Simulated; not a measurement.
# BiP (hypothetical, Fm-3m): thermal expansion from first principles, part 3 of 3

Aim: the lattice, expansion, heat capacity and bulk modulus of BiP (hypothetical) as it warms. The crystal structure is hypothetical: it was made by swapping elements on a known structure type.

DFT PBEsol, scalar-relativistic, plane waves, PAW.

So far. Step 2 (Probe on a coarse mesh): The start is under 127 GPa at this level and looks like a metal on this mesh. Step 5 (Tight relaxation): The residual pressure is 0.0085 GPa, small enough for phonons. The relaxed cell has a = 5.769 Å (conventional setting).

## (7) The quasi-harmonic study, q-mesh 4×4×4

The study relaxes the crystal at several strains, solves the phonons on some of them and minimises the free energy at each temperature (static energy, vibrations, the electrons in a metal, and PV under a set pressure); the q-mesh sets how far the force constants reach.

input.yaml reads:

```yaml
crystal:
  lattice:
    - [0.0, 2.8846129379, 2.8846129379]
    - [2.8846129379, 0.0, 2.8846129379]
    - [2.8846129379, 2.8846129379, 0.0]
  atoms:
    - { symbol: Bi, position: [0.5, 0.5, 0.5] }
    - { symbol: P, position: [0.0, 0.0, 0.0] }
kpoints:
  mp_grid: { grid: [12, 12, 12] }
hamiltonian:
  xc: pbesol
scf:
  occupations: { method: methfessel_paxton, width: 0.15 }
output:
  eigenvalues: true
phonons:
  method: dfpt
  qmesh: [4, 4, 4]
  temperatures: { t_max: 800.0, t_step: 50 }
  thermal_expansion: {}
```

On the command line:

```console
dft run input.yaml --threads 4 --pin off --max-ram 8192MiB --backend cpu --events-out ev --progress --plain --runs-dir out
```

Numbers of over 12 decimals in the logs are rounded to 6 here.

Output:

```text
The last accepted step is kept in <dir> (removed where the run ends without a failure and the disk answers)
Engine: dft, x86_64-unknown-linux-gnu
Pseudopotentials: kind: paw
Pseudopotential: Bi, paw, valence charge 15, recommended cutoff 420 eV (normal), Bi.paw
Pseudopotential: P, paw, valence charge 5, recommended cutoff 420 eV (normal), P.paw
Functional definition: PBEsol
  exchange = pbesol_x
  correlation = pbesol_c
Crystal: 2 atoms, lattice volume = 48.006 Å³
Basis set: ecut = 487.2 eV, 1211 PW (Γ), exchange–correlation on 60×60×60 points (8 copies of the dense FFT grid, shifted against one another)
Bands: 14, of which v1, the nominal top of the filled ones, is band 10 counted from 1 (9 counted from 0)
Symmetry: 48 space group operations
Space group: Fm-3m (ITA 225), of the structure as read, at distance tolerance 3.6e-5 Å
k-points: 72 of 1728
Non-local potential: Bi, projectors of the file, l = 0: 2, l = 1: 2, l = 2: 2, l = 3: 2
Non-local potential: P, projectors of the file, l = 0: 2, l = 1: 2, l = 2: 2
PAW form: soft (Blöchl's): semilocal exchange-correlation on the pseudo side does not see the compensation charge
PAW frozen core: Bi, regenerated for the run's functional, and the local potential with it (the file was generated under x = pbe(κ = 0.804, μ = 0.219515), c = pbe(β = 0.066725))
PAW frozen core: P, regenerated for the run's functional, and the local potential with it (the file was generated under x = pbe(κ = 0.804, μ = 0.219515), c = pbe(β = 0.066725))
PAW one-centre angular grid: Bi, 590 points (default); XC on 64 Gauss nodes
PAW one-centre angular grid: P, 110 points (default); XC on 64 Gauss nodes
Initial density: superposition of atomic densities (neutral atoms: chi_scale 0, normalization atom), corrected by the library's trained network
Initial wavefunctions: pseudopotential atomic-orbital guess
Functional: x = pbesol(κ = 0.804, μ = 0.123457), c = pbesol(β = 0.046)
SCF iter   1: F=—  HF=-12981.889344 eV  |F-HF|=—  |Δ(HF+E_count)|=         —  Δρ=2.30e-3  dr2=5.03e-3  ethr=1.77e-3  ⟨swp⟩=6.3  Hψ=5803  notcnv=0
preconditioner: auto → none  [insulator: Δε(μ)=0.174 eV  Ē_g=18.195 eV  σ=0.150 eV  W_gap=0.66  n_scr=14 (ndim 8)  ℏωp=24.0 eV  f_vac=0.000  D(μ)=0.15/eV (n_scr^D=0)  ε∞_Penn≈2.7]
SCF iter   2: F=—  HF=-12981.886325 eV  |F-HF|=—  |Δ(HF+E_count)|=   3.02e-3  S|Δr|=    0.00e0  Δρ=1.34e-3  dr2=1.56e-3  ethr=2.51e-5  ⟨swp⟩=2.1  Hψ=1921  notcnv=0
SCF iter   3: F=—  HF=-12981.886015 eV  |F-HF|=—  |Δ(HF+E_count)|=   3.10e-4  S|Δr|=    0.00e0  Δρ=4.38e-4  dr2=9.87e-5  ethr=7.82e-6  ⟨swp⟩=2.5  Hψ=1546  notcnv=0
SCF iter   4: F=—  HF=-12981.885968 eV  |F-HF|=—  |Δ(HF+E_count)|=   4.65e-5  S|Δr|=    0.00e0  Δρ=1.30e-4  dr2=9.50e-6  ethr=4.94e-7  ⟨swp⟩=2.1  Hψ=1654  notcnv=0
[...]
E_vxc        = -205.068631  (∫ρ·V_xc dr)
  E_paw        = -11063.698925  (= ΣΔE_a)
  E_vpaw       = -295.151069  (= ΣTr[D̂ρ^β])
  E_aug_tail   = -0.000348  (compensation charges beyond the density's cutoff)
  E_ewald      = -1634.436109
  E_core_change = 0.135848  (= ΣΔE_core)
  E_smearing   = 0.001047  (= −TS)
  E_closure    = -0.000000  (closes the sum)
  Σ components = -12981.885958   (vs F -12981.885958, Δ=0.00e0)
--- Forces (eV/Å), atoms counted from 1 ---
  atom   1  Bi     0.00000000     0.00000000     0.00000000
  atom   2  P     -0.00000000     0.00000000     0.00000000
  max |Σ_I F_I| component: 1.58e-28 eV/Å
--- Stress (GPa, compression-positive) ---
        0.006947       0.000000       0.000000
       -0.000000       0.006947       0.000000
       -0.000000       0.000000       0.006947
  P = ⅓ Tr σ = 0.0069 GPa (0.069 kbar)
--- Band table (eV; the first three rows and the last of 72) ---
  k-point 0: bands = [... 6 lower, 5.1088, 8.7078, 8.7078, 8.7078, 14.5945, 14.5945, 14.5945, 15.9644]
  k-point 1: bands = [... 6 lower, 4.7397, 8.7273, 8.7273, 8.9171, 14.0998, 14.1427, 14.1427, 15.9259]
  k-point 2: bands = [... 6 lower, 3.8587, 8.7922, 8.7922, 9.3281, 13.1973, 13.2477, 13.2477, 15.9846]
  k-point 71: bands = [... 6 lower, 0.7709, 5.2155, 5.2155, 10.2428, 11.3687, 15.5461, 15.5461, 17.9104]
── thermal expansion: 3 new cells, 3 in all ──
thermal expansion: relaxation of cell 2
thermal expansion: relaxation of cell 3
── thermal expansion: 2 new cells, 5 in all ──
thermal expansion: relaxation of cell 4
thermal expansion: lower-state search of cell 4
thermal expansion: electrons of cell 4
thermal expansion: phonons of cell 4
WARN: thermal expansion, phonons of cell 4: eigensolver did not converge (k=1): 1 band(s) unlocked after 20 sweeps at ethr=1.00e-12 eV (lowest unlocked band 13, counted from 0; max residual 1.14e-3 eV among the unlocked bands, 1.14e-3 eV over every band)
WARN: thermal expansion: eigensolver_not_converged in the phonons of 1 cell: 4
WARN: thermal expansion: phonon_interpolation_lacks_dipole_term in the phonons of 1 cell: 4
WARN: thermal expansion: vibrations_at_or_below_zero in the phonons of 1 cell: 4
this run last wrote the structure of step 1 to <dir>
--- Relaxed structure (1 steps of the walk, 1 accepted, 0 SCFs on fresh bases) ---
  F+E_penalty+E_count = -12981.88595829 eV   max|allowed force component| = 8.063e-29 eV/Å
  atoms:
    - { symbol: Bi, position: [0.5, 0.5, 0.5] }
    - { symbol: P, position: [0.0, 0.0, 0.0] }
--- Thermal expansion: 5 cells in 2 rounds, 0 GPa ---
  no lower state was reached at cell 4; its state was not examined: fill_not_monotonic
  not told: vibrations stand at or below zero in cell 4 (0.047 modes a cell, the lowest at -165.3 cm⁻¹): the crystal is at no minimum there, or its k-points are too few: type the crystal that it becomes, another pressure, or a denser kpoints.mp_grid, in a new run
  eigensolver_not_converged in the phonons of 1 cell: 4
  phonon_interpolation_lacks_dipole_term in the phonons of 1 cell: 4
  vibrations_at_or_below_zero in the phonons of 1 cell: 4
Error: vibrations stand at or below zero in cell 4 (0.047 modes a cell, the lowest at -165.3 cm⁻¹): the crystal is at no minimum there, or its k-points are too few: type the crystal that it becomes, another pressure, or a denser kpoints.mp_grid, in a new run
[key lines of the parts left out:]
SCF converged after 8 iterations
Free energy (F): -12981.885958 eV
Fermi energy:    10.517732 eV
```

Wall time 5.1 min (4 threads of Intel Xeon Platinum 8488C (Sapphire Rapids), shared host); peak memory 3.5 GiB.

The run ended with an error.

The program's message: “vibrations stand at or below zero in cell 4 (0.047 modes a cell, the lowest at -165.3 cm⁻¹): the crystal is at no minimum there, or its k-points are too few: type the crystal that it becomes, another …”

## (8) Phonons of the refused cell

The study refused this cell, so its phonons are run alone to see which modes are imaginary.

input.yaml, the sections that differ from step 7:

```yaml
phonons:
  method: dfpt
  qmesh: [4, 4, 4]
  temperatures: { t_max: 1000, t_step: 50 }
  qpath:
    path:
      - [[0.0, 0.0, 0.0], [0.5, 0.0, 0.5], [0.625, 0.25, 0.625]]
      - [[0.375, 0.375, 0.75], [0.0, 0.0, 0.0], [0.5, 0.5, 0.5], [0.5, 0.25, 0.75], [0.5, 0.0, 0.5]]
    npoints: 10
# crystal, kpoints, hamiltonian, scf, output: as in step 7
```

Output:

```text
[...]
Crystal: 2 atoms, lattice volume = 48.006 Å³
Basis set: ecut = 420 eV, 941 PW (Γ), exchange–correlation on 60×60×60 points (8 copies of the dense FFT grid, shifted against one another)
Bands: 14, of which v1, the nominal top of the filled ones, is band 10 counted from 1 (9 counted from 0)
Symmetry: 48 space group operations
k-points: 72 of 1728
[...]
SCF iter   1: F=—  HF=-12981.887739 eV  |F-HF|=—  |Δ(HF+E_count)|=         —  Δρ=2.28e-3  dr2=4.92e-3  ethr=1.77e-3  ⟨swp⟩=6.3  Hψ=5797  notcnv=0
[...]
SCF iter   8: F=-12981.884516 eV  HF=-12981.884516 eV  |F-HF|=0.00e0  |Δ(HF+E_count)|=  3.02e-10  S|Δr|=    0.00e0  Δρ=6.22e-8  dr2=2.54e-12  ethr=1.00e-12  ⟨swp⟩=7.7  Hψ=7000  notcnv=0
SCF 1 converged in 8 iterations: F = -12981.884516 eV  dr2 = 2.54e-12
[...]
SCF iter   5: F=-12981.884516 eV  HF=-12981.884516 eV  |F-HF|=3.64e-12  |Δ(HF+E_count)|=  1.46e-11  S|Δr|=    0.00e0  Δρ=1.79e-7  dr2=7.24e-12  ethr=1.00e-12  ⟨swp⟩=4.0  Hψ=3219  notcnv=0
SCF 2 converged in 5 iterations: F = -12981.884516 eV  dr2 = 7.24e-12
k-points: 163 of 1728 (irreducible under 8 space group operations, time reversal used)
[...]
SCF iter   5: F=-12981.884620 eV  HF=-12981.884620 eV  |F-HF|=5.46e-12  |Δ(HF+E_count)|=  3.64e-12  Δρ=1.67e-7  dr2=8.06e-12  ethr=1.00e-12  ⟨swp⟩=7.8  Hψ=10522  notcnv=0
SCF 3 converged in 5 iterations: F = -12981.884620 eV  dr2 = 8.06e-12
NSCF: frozen V_eff on 163 k-points
[...]
WARN: eigensolver did not converge in 6 slots of this pass, the one above among them; of largest residual over every band (k=6): 1 band(s) unlocked (lowest unlocked band 13, counted from 0; max residual 8.82e-4 eV among the unlocked bands, 8.82e-4 eV over every band); of lowest unlocked band (k=1): band 13
[...]
DFPT response loops at q = (0, 0, 0) (fractional): preconditioner auto → Kerker (q_TF=auto, 2.358 Å⁻¹) (partly filled bands, converged f_vac=0.000); β = 1.00, the filter's whole step (`scf.mixing.beta` (0.50) is not read by the response loops under this deck's `scf.mixing.preconditioner`; to damp them name `kerker` or `kerker_dos`, under which they read `scf.mixing.beta`, and type it under 1.00, their step now; both keys bind the ground state too); Broyden in place of MSR1
[...]
SCF converged after 8 iterations
[...]
Free energy (F): -12981.884516 eV
[...]
Internal energy: -12981.885563 eV  (E = F + TS)
E sigma→0 (E₀):  -12981.884778 eV
Entropy (-TS):   0.001047 eV (0.523 meV/atom)
Fermi energy:    10.517821 eV
[...]
--- Band table (eV; the first three rows and the last of 72) ---
  k-point 0: bands = [... 6 lower, 5.1088, 8.7080, 8.7080, 8.7080, 14.5947, 14.5947, 14.5947, 15.9646]
  k-point 1: bands = [... 6 lower, 4.7397, 8.7274, 8.7274, 8.9172, 14.1000, 14.1429, 14.1429, 15.9261]
  k-point 2: bands = [... 6 lower, 3.8587, 8.7924, 8.7924, 9.3282, 13.1976, 13.2478, 13.2478, 15.9848]
  k-point 71: bands = [... 6 lower, 0.7710, 5.2156, 5.2156, 10.2430, 11.3688, 15.5464, 15.5464, 17.9105]
--- Phonons (Γ-DFPT): 2 representative perturbations + reference (Σ response iterations 6) ---
  ASR residual: 1.069e-4 → 0.000e0 eV/Å²; symmetrization residual: 6.168e-6 eV/Å²
  ASR residual per site (eV/Å²): 1.07e-4 3.77e-5
  Γ frequencies (cm⁻¹): -165.18 -165.18 -165.18 0.00 0.00 0.00
--- Phonons (arbitrary-q DFPT): 8 irreducible q on the 4×4×4 mesh ---
  q = [0.0000, 0.0000, 0.0000] (star 1, of the zone-centre solve; hermiticity 4.56e-6, symmetrization 4.01e-12): -165.18 -165.18 -165.18 -0.00 0.00 0.00
  q = [0.0000, 0.0000, 0.2500] (star 8, 2 solved perturbations on 936 of 1728 k-point pairs; hermiticity 2.83e-7, symmetrization 4.50e-13): 50.45 50.45 82.00 203.92 203.92 240.53
[...]
q = [0.0000, 0.2500, 0.2500] (star 6, 4 solved perturbations in 1608 linear systems a pass and spin channel, the states on 510 of 1728 k-point pairs; hermiticity 2.17e-6, symmetrization 3.65e-13): 23.87 23.87 88.54 111.82 111.82 233.15
[...]
sum rule: each row above includes the acoustic sum rule's correction from the zone centre's row sums; it moved no ω² by more than (0.58 cm⁻¹)²
  mesh force constants: q→R imaginary residual 1.11e-18; ASR residual 1.069e-4 → 0.000e0 eV/Å²; symmetrization residual 1.776e-15 eV/Å²
  interpolated dispersion: 62 rows × 6 modes
  density of states and harmonic sums: on the 20×20×20 q-mesh, interpolated from the force constants of a 4×4×4 supercell (no non-analytic term)
  largest difference from the sums on the solved wave vectors: F 5.68e-3 eV, S 8.57e-6 and C_V 3.66e-6 eV/K
  zero-point energy: 0.047781 eV/cell   skipped modes (ω ≤ 0): 36, of them read as no rigid motion or as one in doubt: 33 (5.963e-2 modes/cell left out, lowest -165.18 cm⁻¹)   left out of the sums: 1.00e-2 of the cell's modes: C_V's classical limit lies that fraction below 3 k_B per atom; for a crystal, a wire or a layer, F and S can be off by more, and a phonons.interpolated_qmesh denser along its periods is the remedy for the sampling
```

Elapsed: 2.9 min, on 4 threads; peak memory 2.9 GiB.

This step gave:

```yaml
gamma_frequencies: -165.2, -165.2, -165.2, 0, 0, 0 cm⁻¹ (negative: imaginary)
lowest_frequency_on_the_path: -165.2 cm⁻¹
point_group: m-3m
highest_frequency: 268.5 cm⁻¹
```

No LO-TO term. Phonon branches along the path, in cm⁻¹:

```tsv
point	branch 1	branch 2	branch 3	branch 4	branch 5	branch 6
Γ	-165	-165	-165	0	0	0
halfway	24	24	88	112	112	233
X	31	31	54	147	147	160
halfway	39	52	56	160	161	176
U	52	56	76	149	187	217
jump to K	52	56	76	149	187	217
halfway	43	63	92	148	226	251
Γ	-165	-165	-165	0	0	0
halfway	50	50	82	204	204	240
L	75	75	119	234	234	257
halfway	60	66	103	185	194	239
W	52	52	84	153	153	232
halfway	47	56	60	157	159	200
X	31	31	54	147	147	160
```

The phonon branches as a text plot (rows in cm⁻¹):

```
    259 |                      **            *******
    241 |      *            ***  *          * ***** *****
    223 |    ** *         ** ****            *    ***    ****
    205 |        *       * **    *         **       **       *
    187 |   *     **    ***       **                  **      *
    169 |           *  **                  *           **      *
    151 |           *******     * **                     ********
    133 |         **       *   * *        *
    115 |      ***          ***                *******
     97 |    ****          ****** **      *  **       ***
     79 |  * **  *       **  **  *  *       *  *******   ****
     61 |   *     ***********  ** ***     ** **     *************
     43 |        ***  ***** *********    * **              *****
     24 | **   **   ***           ** *  **                      *
      6 |*   **                       *** *
    -12 |
    -30 |   *
    -48 |                           *
    -66 |                                *
    -84 |                           *
   -102 |  *                             *
   -120 |
   -138 | *                          *  *
   -156 |**                           ***
         Γ           X  U|K            Γ         L        W     X
```

The phonon density of states has structure finer than the step of the table below, so its rows give means over 20 cm⁻¹, whole bins alone (the curve runs from -168 to 268 cm⁻¹). Peaks (cm⁻¹: height): 52.5: 0.0878, 97.5: 0.0315, 232.5: 0.0382.

Tetrahedra on 20 20 20, mean over bins of 5 cm⁻¹. The phonon density of states by wavenumber; means over each step:

```tsv
wavenumber (cm⁻¹)	phonon density of states (1/cm⁻¹/cell)
-140	2.1e-4
-120	2.9e-4
-100	3.2e-4
-80	3.6e-4
-60	4.0e-4
-40	4.8e-4
-20	5.8e-4
0	8.5e-4
20	0.00333
40	0.0289
60	0.0634
80	0.0253
100	0.0264
120	0.00760
140	0.0166
160	0.0248
180	0.0197
200	0.0203
220	0.0261
240	0.0255
```

No LO-TO term. The modes at Γ (shares of kinetic energy by element, %) (negative means imaginary):

```tsv
mode	frequency (cm⁻¹)	symmetry	Bi %	P %
1	-165.2	T1u	13	87
2	-165.2	T1u	13	87
3	-165.2	T1u	13	87
4	0.0	T1u	87	13
5	0.0	T1u	87	13
6	0.0	T1u	87	13
```

Displacements in mode 3 (-165.2 cm⁻¹), the largest set to 1:
```
Bi1  0.00  0.07 -0.15
P2   0.00 -0.50  1.00
```

The modes has structure finer than the step of the table below, so its rows give means over 10 cm⁻¹, whole bins alone (the curve runs from -175 to 286 cm⁻¹). Peaks (cm⁻¹: height): Bi 54.2: 0.0805, 94.9: 0.0290; P 164.6: 0.0256, 187.8: 0.0219, 202.3: 0.0232, 231.4: 0.0341.

Phonopy on the run's constants, 17x17x17 mesh, Gaussian sigma 3.3 cm⁻¹. Modes against wavenumber; means over each step; values in 1/cm⁻¹/cell:

```tsv
wavenumber (cm⁻¹)	Bi	P
-170	3.0e-6	2.9e-5
-160	2.9e-6	2.9e-5
-150	3.4e-5	1.8e-4
-140	7.5e-5	4.1e-4
-130	8.1e-6	4.8e-5
-120	5.5e-5	2.3e-4
-110	2.2e-5	7.4e-5
-100	1.8e-4	5.0e-4
-90	1.4e-4	3.7e-4
-80	1.2e-4	2.5e-4
-70	1.7e-4	2.4e-4
-60	2.0e-5	2.1e-5
-50	2.3e-4	8.8e-5
-40	4.2e-4	1.1e-4
-30	1.4e-4	2.3e-5
-20	8.5e-4	2.0e-5
-10	7.1e-4	8.9e-6
0	1.4e-4	7.9e-6
10	9.9e-4	3.4e-5
20	0.00320	1.5e-4
30	0.00984	3.4e-4
40	0.0254	6.8e-4
50	0.0615	9.6e-4
60	0.0634	0.00140
70	0.0409	0.00115
80	0.0194	0.00150
90	0.0255	0.00148
100	0.0265	0.00180
110	0.0129	0.00233
120	0.00209	0.00475
130	1.1e-4	0.00942
140	2.0e-4	0.0171
150	3.3e-4	0.0222
160	4.1e-4	0.0247
170	5.0e-4	0.0213
180	4.5e-4	0.0175
190	5.1e-4	0.0192
200	4.8e-4	0.0207
210	3.9e-4	0.0205
220	3.8e-4	0.0247
230	3.8e-4	0.0323
240	2.7e-4	0.0256
250	2.4e-4	0.0162
260	2.1e-4	0.00816
270	5.9e-5	0.00150
280	0	1.1e-5
```

The lowest solved frequency is -165 cm⁻¹, so the cell is unstable here and gives no valid free energy.

## (9) Outcome

```json
{
  "lowest frequency at the solved wavevectors": "-165 cm⁻¹"
}
```

**Reading.** With imaginary harmonic modes at the relaxed cell the quasi-harmonic free energy is undefined, so no expansion is obtained for this phase at this level. The softest solved mode is 165i cm⁻¹ at q = (0, 0, 0), and 1 of 8 solved wavevectors carry a mode beyond 8i cm⁻¹. In a metal soft modes also hang on the k-mesh and the smearing, which were not converged here. The program warned that a few bands missed the eigensolver's threshold in at least one of the runs. The PAW files were made for PBE and are used here under another functional, for which the program regenerates the frozen cores.

[Logs are printed without paths, hosts, clocks, repeated set-up lines and the standing remarks that a program may print on its own settings, such as how far it seeks lower states.]

[Hosts, paths, dates, database ids (printed as entryN), source tags and the programs' standing remarks are cut or masked in the printed files.]

[A step with changed settings may run another functional than the one named; its input shows which.]

[Pressures of single members of a volume series are the stress at the run's cutoff; with an incomplete basis they can lie off −dE/dV of the same runs, and they are not shown converged.]
